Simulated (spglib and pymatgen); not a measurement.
Hf$_{5}$Al$_{3}$N: one structure

The cell below is in an arbitrary setting: basis, origin, orientation and order of atoms are not standard.

```yaml
crystal:
  lattice:
    - [-8.08969, 0.00000, 0.00000]
    - [8.08969, 0.00000, 5.66636]
    - [4.04484, 7.00588, -5.66636]
  atoms:
    - { symbol: Al, position: [0.65266, 0.32759, 0.33621] }
    - { symbol: Al, position: [0.95940, 0.23096, 0.73958] }
    - { symbol: Al, position: [0.74929, 0.82759, 0.33621] }
    - { symbol: Al, position: [0.95940, 0.63433, 0.14295] }
    - { symbol: Al, position: [0.65266, 0.73096, 0.73958] }
    - { symbol: Al, position: [0.86277, 0.13433, 0.14295] }
    - { symbol: Hf, position: [0.80603, 0.81429, 0.07292] }
    - { symbol: Hf, position: [0.00431, 0.45510, 0.96372] }
    - { symbol: Hf, position: [0.60775, 0.50682, 0.51544] }
    - { symbol: Hf, position: [0.33189, 0.00682, 0.51544] }
    - { symbol: Hf, position: [0.33189, 0.23096, 0.73958] }
    - { symbol: Hf, position: [0.28017, 0.73096, 0.73958] }
    - { symbol: Hf, position: [0.80603, 0.14762, 0.40625] }
    - { symbol: Hf, position: [0.30603, 0.64762, 0.40625] }
    - { symbol: Hf, position: [0.28017, 0.95510, 0.96372] }
    - { symbol: Hf, position: [0.30603, 0.31429, 0.07292] }
    - { symbol: N, position: [0.30603, 0.98096, 0.73958] }
    - { symbol: N, position: [0.80603, 0.48096, 0.73958] }
```

### Question
Find the space group, the conventional cell and the occupied Wyckoff positions.

### Answer
Hexagonal, point group 6/mmm, Pearson symbol hP18; the primitive cell holds 18 atoms. Sites, in one of the equivalent choices of origin:

Space group P6₃/mcm (No. 193); a = 8.0897 Å, b = 8.0897 Å, c = 5.6664 Å, α = 90.00°, β = 90.00°, γ = 120.00°

```csv
atom,site,symmetry,x,y,z
Hf,4d,3.2,0.3333,0.6667,0.0000
Hf,6g,m2m,0.2241,0.2241,0.7500
Al,6g,m2m,0.4034,0.4034,0.2500
N,2b,-3.m,0.0000,0.0000,0.0000
```

The structure is the DFT-relaxed one (GGA, GGA+U or r2SCAN) of Materials Project entry mp-977347. Analysis: spglib and pymatgen, 0.01 Å.
